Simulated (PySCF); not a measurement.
Gas-phase reaction: SeF6 + 2 H ⇌ H2Se + 6 F

Method: PySCF energies (xtb for GFN2) plus ideal-gas RRHO corrections (1 bar). † marks an energy on the PBE0/def2-TZVP geometry and frequencies; other levels use their own. CCSD(T) freezes the core. Open shells (unrestricted): H (multiplicity 2), F (multiplicity 2); the rest are closed-shell singlets. GFN2 has no spin-polarisation term. Spin-orbit splitting is ignored; it lowers the true energy and changes the entropy of F. Se: all electrons, no relativistic terms. CCSD(T) isn't extrapolated to the basis-set limit.

```tsv
level	ΔH°(298 K), kJ
CCSD(T)/def2-SVP†	968
GFN2-xTB	1122
PBE/def2-SVP	…
PBE0/def2-QZVP†	1207
PBE0/def2-SVP†	…
PBE0/def2-TZVP	1195
LDA/def2-TZVP†	…
ωB97M-V/def2-TZVP†	…
```

Complete the blanks.


- PBE/def2-SVP, ΔH°(298 K), kJ: 1370
- PBE0/def2-SVP†, ΔH°(298 K), kJ: 1148
- LDA/def2-TZVP†, ΔH°(298 K), kJ: 1790
- ωB97M-V/def2-TZVP†, ΔH°(298 K), kJ: 1222
